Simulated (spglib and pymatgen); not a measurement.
```yaml
crystal:
  lattice:
    - [-3.75136, 7.88370, 2.42928]
    - [3.75136, -7.88370, 2.42928]
    - [3.75136, 7.88370, -2.42928]
  atoms:
    - { symbol: Nb, position: [0.64100, 0.62108, 0.26208] }
    - { symbol: Nb, position: [0.35900, 0.37892, 0.73792] }
    - { symbol: Nb, position: [0.85900, 0.12108, 0.98008] }
    - { symbol: Nb, position: [0.14100, 0.87892, 0.01992] }
    - { symbol: Cr, position: [0.94127, 0.25000, 0.69127] }
    - { symbol: Cr, position: [0.05873, 0.75000, 0.30873] }
    - { symbol: Cr, position: [0.55873, 0.25000, 0.30873] }
    - { symbol: Cr, position: [0.44127, 0.75000, 0.69127] }
    - { symbol: Cr, position: [0.93932, 0.74215, 0.68147] }
    - { symbol: Cr, position: [0.06068, 0.25785, 0.31853] }
    - { symbol: Cr, position: [0.56068, 0.24215, 0.80283] }
    - { symbol: Cr, position: [0.43932, 0.75785, 0.19717] }
    - { symbol: Si, position: [0.25000, 0.25000, 0.00000] }
    - { symbol: Si, position: [0.75000, 0.75000, 0.00000] }
    - { symbol: Si, position: [0.56519, 0.92129, 0.48648] }
    - { symbol: Si, position: [0.43481, 0.07871, 0.51352] }
    - { symbol: Si, position: [0.93481, 0.42129, 0.35610] }
    - { symbol: Si, position: [0.06519, 0.57871, 0.64390] }
    - { symbol: Si, position: [0.78743, 0.79393, 0.58136] }
    - { symbol: Si, position: [0.21257, 0.20607, 0.41864] }
    - { symbol: Si, position: [0.71257, 0.29393, 0.00650] }
    - { symbol: Si, position: [0.28743, 0.70607, 0.99350] }
```

Give the reciprocal lattice vectors (with 2π) and the volume of the Brillouin zone.

rows in 1/Å:
```
0.0000  0.3985  1.2932
0.8375  0.0000  1.2932
0.8375  0.3985  0.0000
```

Zone volume 0.8631 Å⁻³.

Reduce the Γ-centred 8×8×8 Monkhorst–Pack mesh by symmetry and time reversal: how many points are left?

95 of 512.

Give a standard band path and its points in this reciprocal basis.

One answer among several that fit: the path of Hinuma et al. (seekpath, lattice type oI3): Γ–X, X–F_0, Σ_0–Γ, Γ–Λ_0, G_0–X, Γ–R, R–W, W–S, S–Γ, Γ–T, T–W.

| point | k1 | k2 | k3 |
|---|---|---|---|
| Γ | 0.0000 | 0.0000 | 0.0000 |
| X | 0.5000 | -0.5000 | 0.5000 |
| F_0 | 0.3066 | -0.3066 | 0.6934 |
| Σ_0 | -0.3066 | 0.3066 | 0.3066 |
| Λ_0 | 0.2737 | 0.2737 | -0.2737 |
| G_0 | 0.7263 | -0.2737 | 0.2737 |
| R | 0.0000 | 0.5000 | 0.0000 |
| W | 0.2500 | 0.2500 | 0.2500 |
| S | 0.5000 | 0.0000 | 0.0000 |
| T | 0.0000 | 0.0000 | 0.5000 |

Coordinates from mp-29645 of the Materials Project (computed, not measured). Analysis: spglib and pymatgen, 0.01 Å.
